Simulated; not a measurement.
# The potential step between two gates: 1T-SbTeBr bilayer, AA

Two oppositely charged gates put a neutral stack in a displacement field D. The voltage between them is D/ε₀ times an electrical distance, shorter than the real one because the stack screens.

Set-up. Plane waves with PAW datasets (the program's set soft_2), PBE-D3(BJ); isolated slab, charged sheets 4 Å from the outer atoms behind model barriers, atoms held. Voltages count from the uncharged case.

| run | D/ε₀ (V/nm) | step in an electron's potential, upper less lower gate (eV) |
| --- | --- | --- |
| run 1 | 0.000 | 0.000 |
| run 2 | 0.543 | 0.374 |
| run 3 | 1.086 | 0.749 |
| run 4 | 2.171 | 1.502 |
| run 5 | 4.343 | ? |

**Question.** What value belongs in the row marked “?”, and how far can the other rows tell?

A least-squares line through the 4 rows shown has slope 0.6920 and intercept −0.0011; no row lies more than 0.001 eV off it. The size of the slope, 0.692 nm, is the electrical distance; the sheets are 1.809 nm apart, and screening reaches beyond the outer atoms. At 4.343 it gives 0.6920 × 4.343 + (−0.0011) = 3.004 eV, beyond the rows fitted. Rounding and scatter of the rows alone allow about ±0.004 eV there.

The run itself gives 3.014 eV: a miss of +0.010 eV, or 0.3 % of the value. Screening stays linear to within 1 % over this range.

Caveats: The gates are model sheets, not atoms. Spin-orbit coupling is left out, which changes the bands of elements this heavy.

Measured cost of this study's runs, whether or not they are used above (PBE-D3(BJ), SbTeBr, 6 atoms, cutoff 420 eV), all on 4 threads of Intel Xeon Platinum 8259CL at 2.50GHz (Skylake/Cascade Lake), shared host:

| run | k-mesh | runs | wall time |
| --- | --- | --- | --- |
| cell relaxation | 12×12×1 | 1 | 3.7 min |
| SCF, bands and DOS | 24×24×1 | 3 | 2.8 to 3.4 min each |
| SCF and bands | 24×24×1 | 2 | 3.1 to 3.2 min each |
